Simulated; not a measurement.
A user runs the unnamed code on a sheet of SrTe (2 atoms in the cell) and asks whether the run is sound. The aim is a self-consistent single point with DFT, PBE, plane waves, default PAW files.

Cell that was meant: a = 5.0705 Å, b = 5.0705 Å, c = 14.0000 Å, α = 90.00°, β = 90.00°, γ = 120.00°.

Part of the input:

Input for the unnamed code:
```yaml
    - { symbol: Sr, position: [0.66666700, 0.33333300, 0.50000000] }
    - { symbol: Te, position: [0.33333300, 0.66666700, 0.50000000] }
basis:
  ecutwfc: 30
kpoints:
  mp_grid: { grid: [5, 5, 1] }
hamiltonian:
```

Output, abridged:

```
   [... lines left out ...]
Symmetry: 12 space group operations
Space group: P-6m2 (ITA 187), of the structure as read, at distance tolerance 6.8e-5 Å
k-points: 5 of 25 (time reversal used)
Initial density: superposition of atomic densities (neutral atoms: chi_scale 0, normalization atom), corrected by the library's trained network
Initial wavefunctions: pseudopotential atomic-orbital guess
Eigensolver: davidson
Functional: x = pbe(κ = 0.804, μ = 0.2195149727645171), c = pbe(β = 0.06672455060314922)
SCF iter   1: F=—  HF=-10013.927891 eV  |F-HF|=—  |Δ(HF+E_count)|=         —  Δρ=4.73e-1  dr2=1.23e3  ethr=1.77e-3  ⟨swp⟩=7.2  Hψ=489  notcnv=0
all-band conjugate gradients solve this SCF's bands
preconditioner: auto → LDOS
SCF iter   2: F=—  HF=-9309.406976 eV  |F-HF|=—  |Δ(HF+E_count)|=    7.05e2  S|Δr|=    0.00e0  Δρ=5.11e-2  dr2=2.32e1  ethr=1.77e-3  ⟨swp⟩=7.4  Hψ=652  notcnv=0
   [... lines left out ...]
SCF iter   8: F=—  HF=-9295.575804 eV  |F-HF|=—  |Δ(HF+E_count)|=   2.76e-6  S|Δr|=    0.00e0  Δρ=4.25e-5  dr2=9.71e-6  ethr=2.21e-8  ⟨swp⟩=1.0  Hψ=84  notcnv=0  defer=1
SCF iter   9: F=—  HF=-9295.575802 eV  |F-HF|=—  |Δ(HF+E_count)|=   2.00e-6  S|Δr|=    0.00e0  Δρ=5.67e-6  dr2=1.79e-7  ethr=2.21e-8  ⟨swp⟩=1.8  Hψ=97  notcnv=0  defer=1
SCF iter  10: F=-9295.575802 eV  HF=-9295.575802 eV  |F-HF|=3.78e-10  |Δ(HF+E_count)|=   2.63e-8  S|Δr|=    0.00e0  Δρ=5.76e-7  dr2=1.50e-9  ethr=3.85e-10  ⟨swp⟩=15.0  Hψ=750  notcnv=0
SCF 1 converged in 10 iterations: F = -9295.575802 eV  dr2 = 1.50e-9
Stability not checked (fill_not_monotonic)
Free energy (F): -9295.575802 eV
Internal energy: -9295.559558 eV  (E = F + TS)
E sigma→0 (E₀):  -9295.570387 eV
Entropy (-TS):   -0.016244 eV (-8.122 meV/atom)
Fermi energy:    -5.134950 eV
--- Forces (eV/Å), atoms counted from 1 ---
  atom   1  Sr     0.00000000     0.00000000    -0.00000000
  atom   2  Te     0.00000000     0.00000000    -0.00000000
--- Stress (GPa, compression-positive) ---
       21.207807       0.000000       0.000000
        0.000000      21.207807       0.000000
        0.000000       0.000000      -4.796457
  P = ⅓ Tr σ = 12.5397 GPa (125.397 kbar)
  The stress holds the Pulay correction. Without it, at fixed plane waves, as pw.x and ABINIT print it: P = -250.0513 GPa
```

Task: Is this run sound? If not, what is wrong?

Result: The run is not sound. The fault is this: a cutoff meant in Ry typed as a bare number, read as eV. A bare number is read in the key's own unit, and eV, Ry (13.6 eV) and Ha (27.2 eV) lie far apart, so the setting ends up far from the one that was meant. To fix it, convert the value to the unit that the key expects. The run converged in 10 iterations without an error; against the sound input the free energy goes up by 615 eV/atom and no clean gap remains on the mesh (levels overlap or are partly filled), against 2.89 eV before.

The sound input it was made from differs as follows (other fixes are possible):
```diff
-  ecutwfc: 30
+  ecutwfc: 420.0
```

With that input, the run converged in 7 iterations: free energy E − TS (on the zero of these files) -10526.1175 eV; top of the valence band (on the code's own zero) -2.27 eV; gap on the k-point mesh 2.89 eV; pressure averaged over the cell with its vacuum 1.71 GPa (DFT, PBE, plane waves, default PAW files).

On the sound input: the starting cell was generated: these elements placed on a structure prototype, without a prior relaxation; it need not be a known phase or ordering of this composition. Spin-orbit coupling is off.
